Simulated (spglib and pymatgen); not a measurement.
Y₅S₇ in C2/m

```cif
data_S14Y10
_chemical_formula_sum 'Y10 S14'
_space_group_name_H-M_alt 'C2/m'
_space_group_IT_number 12
_space_group_name_Hall '-C 2y'
_cell_length_a 12.84801
_cell_length_b 3.80984
_cell_length_c 11.60437
_cell_angle_alpha 90.000
_cell_angle_beta 104.685
_cell_angle_gamma 90.000
loop_
_atom_site_label
_atom_site_type_symbol
_atom_site_symmetry_multiplicity
_atom_site_Wyckoff_symbol
_atom_site_fract_x
_atom_site_fract_y
_atom_site_fract_z
_atom_site_occupancy
Y1 Y 4 i 0.11175 0.00000 0.42153 1
Y2 Y 4 i 0.30054 0.00000 0.18775 1
Y3 Y 2 a 0.00000 0.00000 0.00000 1
S1 S 4 i 0.25936 0.00000 0.64700 1
S2 S 4 i 0.04141 0.00000 0.78512 1
S3 S 4 i 0.15879 0.50000 0.05140 1
S4 S 2 d 0.00000 0.50000 0.50000 1
```

**Question.** Do the factor-group analysis of the Γ-point phonons.

**Answer.** Point group 2/m, 12 atoms in the primitive cell, 36 modes. Γ = 10Ag + 5Bg + 7Au + 14Bu. Acoustic: Au + 2Bu. IR active: 6Au + 12Bu. Raman active: 10Ag + 5Bg. Silent: none. (Labels as in phonopy's character tables, standard setting.)

**Question.** State what symmetry allows for the dielectric, piezoelectric and elastic tensors.

**Answer.** 
| Property | Result |
|---|---|
| Point group | 2/m |
| Centre of inversion | yes |
| Chiral (Sohncke) group | no |
| Spontaneous polarisation | forbidden |
| Dielectric tensor | 4 independent; non-zero ε11, ε22, ε33, ε13 |
| Piezoelectric tensor | all zero |
| Elastic tensor | 13 independent; non-zero C11, C12, C13, C15, C22, C23, C25, C33, C35, C44, C46, C55, C66 |

(Cartesian frame: b along y, a along x; Voigt indices.)

The structure is the DFT-relaxed one (GGA, GGA+U or r2SCAN) of Materials Project entry mp-15670. By spglib and pymatgen, symprec 0.01 Å.
